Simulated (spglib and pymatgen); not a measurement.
Simulated powder pattern, Cu Kα1, λ = 1.54056 Å (kinematic, ideal powder, no thermal factors, no anomalous dispersion; the 14 strongest lines at most, above 1 %, up to 2θ = 90°):

```
2θ (°)  I/Imax (%)
------  ----------
11.06           13
23.90           29
27.89           11
32.38          100
33.09           67
41.27           17
43.81           22
47.50           31
57.14          9.1
57.29           15
58.66           38
64.71          8.9
69.44          9.4
79.11           11
```

Pick the candidate that matches the pattern.
(A) Sr2NdCu3(PbO4)2, P4/mmm (No. 123), a = b = 3.8672 Å, c = 16.0507 Å, α = β = γ = 90.00°
(B) Sr2SmCu3(PbO4)2, P4/mmm (No. 123), a = b = 3.8539 Å, c = 16.0843 Å, α = β = γ = 90.00°
(C) Sr2ErCu3(PbO4)2, P4/mmm (No. 123), a = b = 3.8251 Å, c = 15.9816 Å, α = β = γ = 90.00°
(D) Sr2GdCu3(PbO4)2, P4/mmm (No. 123), a = b = 3.8462 Å, c = 16.0418 Å, α = β = γ = 90.00°

C, Sr2ErCu3(PbO4)2, P4/mmm (No. 123), a = b = 3.8251 Å, c = 15.9816 Å, α = β = γ = 90.00°

Other candidates: Sr2NdCu3(PbO4)2, DFT-relaxed, Materials Project mp-653811; Sr2SmCu3(PbO4)2, DFT-relaxed, Materials Project mp-20437; Sr2GdCu3(PbO4)2, DFT-relaxed, Materials Project mp-22543.

The structure is the DFT-relaxed one (GGA, GGA+U or r2SCAN) of Materials Project entry mp-14825. Analysis: spglib and pymatgen, 0.01 Å.
